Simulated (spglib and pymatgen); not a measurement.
Rb₂AgBiCl₆ in Fm-3m

```cif
data_Ag4Bi4Cl24Rb8
_chemical_formula_sum 'Rb8 Ag4 Bi4 Cl24'
_space_group_name_H-M_alt 'Fm-3m'
_space_group_IT_number 225
_space_group_name_Hall '-F 4 2 3'
_cell_length_a 10.73400
_cell_length_b 10.73400
_cell_length_c 10.73400
_cell_angle_alpha 90.000
_cell_angle_beta 90.000
_cell_angle_gamma 90.000
loop_
_atom_site_label
_atom_site_type_symbol
_atom_site_symmetry_multiplicity
_atom_site_Wyckoff_symbol
_atom_site_fract_x
_atom_site_fract_y
_atom_site_fract_z
_atom_site_occupancy
Rb1 Rb 8 c 0.25000 0.25000 0.25000 1
Ag1 Ag 4 b 0.50000 0.50000 0.50000 1
Bi1 Bi 4 a 0.00000 0.00000 0.00000 1
Cl1 Cl 24 e 0.00000 0.00000 0.25110 1
```

**Question.** Describe the stacking of atomic layers parallel to (111) and the surface mesh of an ideal cut.

**Answer.** Surface mesh 7.590 Å × 7.590 Å, angle 120.0°, area 49.89 Å². The stacking repeats (up to a lateral shift) every 6.197 Å. Layers (atoms within 0.1 Å grouped), per mesh:

```json
[
 {"layer": "1", "height (Å)": "0.01", "atoms": "Rb Cl3", "formal charge": "-2", "gap to next (Å)": "1.54"},
 {"layer": "2", "height (Å)": "1.55", "atoms": "Ag", "formal charge": "+1", "gap to next (Å)": "1.54"},
 {"layer": "3", "height (Å)": "3.09", "atoms": "Cl3 Rb", "formal charge": "-2", "gap to next (Å)": "1.55"},
 {"layer": "4", "height (Å)": "4.65", "atoms": "Bi", "formal charge": "+3", "gap to next (Å)": "1.55"}
]
```

With formal charges Rb +1, Ag +1, Bi +3, Cl -1: every repeat unit of whole layers carries a dipole, Tasker type III (polar); the ideal cut needs charge compensation.

Coordinates from mp-1110810 of the Materials Project (computed, not measured). Analysis: spglib and pymatgen, 0.01 Å.
